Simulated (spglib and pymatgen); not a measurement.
Total pair distribution g(r) of the ideal crystal, all pairs weighted alike, broadened by a Gaussian of σ = 0.08 Å:

(r (Å), g(r)): (1.6, 0.00); (1.7, 0.01); (1.8, 0.23); (1.9, 1.24); (2.0, 1.97); (2.1, 1.49); (2.2, 0.82); (2.3, 0.27); (2.4, 0.68); (2.5, 1.00); (2.6, 0.68); (2.7, 1.31); (2.8, 2.52); (2.9, 2.65); (3.0, 1.52); (3.1, 0.53); (3.2, 0.48); (3.3, 1.01); (3.4, 1.35); (3.5, 1.19); (3.6, 0.68); (3.7, 0.17); (3.8, 0.13); (3.9, 0.51); (4.0, 0.98); (4.1, 1.14); (4.2, 1.36); (4.3, 1.07); (4.4, 0.51); (4.5, 0.59); (4.6, 1.23); (4.7, 1.91); (4.8, 1.91); (4.9, 1.30); (5.0, 1.00); (5.1, 0.75); (5.2, 0.65); (5.3, 0.57); (5.4, 0.39); (5.5, 0.65); (5.6, 1.53); (5.7, 1.57); (5.8, 0.96); (5.9, 1.24); (6.0, 1.47)

Problem. Pick the candidate that matches the pair distribution.
A. CuClF10, P2₁/c (No. 14), a = 4.3768 Å, b = 8.8262 Å, c = 8.1123 Å, α = γ = 90.00°, β = 97.14°
B. CuAgF3, P-1 (No. 2), a = 5.6456 Å, b = 5.6619 Å, c = 8.0396 Å, α = 89.46°, β = 89.74°, γ = 88.84°
C. YbCu4Ag, F-43m (No. 216), a = b = c = 7.0942 Å, α = β = γ = 90.00°
D. CaCuF5, P2₁/c (No. 14), a = 5.3931 Å, b = 10.0302 Å, c = 7.4239 Å, α = γ = 90.00°, β = 109.71°

Solution. B, CuAgF3, P-1 (No. 2), a = 5.6456 Å, b = 5.6619 Å, c = 8.0396 Å, α = 89.46°, β = 89.74°, γ = 88.84°

Other candidates: CaCuF5, DFT-relaxed, Materials Project mp-1337320; YbCu4Ag, DFT-relaxed, Materials Project mp-1077741; CuClF10, DFT-relaxed, Materials Project mp-29279.

Coordinates from mp-1188802 of the Materials Project (computed, not measured). Analysis: spglib and pymatgen, 0.01 Å.
